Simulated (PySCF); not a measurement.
Gas-phase reaction: MgF2 = MgF + F

Computed with PySCF and rigid-rotor harmonic-oscillator thermochemistry at 1 bar. 'Table' is the NASA 1993 thermochemical table (part measured, part estimated). † marks an energy on the PBE0/def2-TZVP geometry and frequencies. CCSD(T) freezes the core. Open shells (unrestricted): MgF (multiplicity 2), F (multiplicity 2); the rest are closed-shell singlets. Spin-orbit splitting is ignored; it lowers the true energy and changes the entropy of F. For Mg the outer core is correlated in a valence basis, which is rough. CCSD(T) isn't extrapolated to the basis-set limit. The table's entry may be an old estimate for MgF2, MgF (not checked at source).

PBE/def2-TZVP† gives ΔH°(298 K) = 576.0 kJ.

What does CCSD(T)/def2-TZVPP† give, and where does the table lie?

CCSD(T)/def2-TZVPP†: 562.3 kJ. Table: 569.4 kJ.
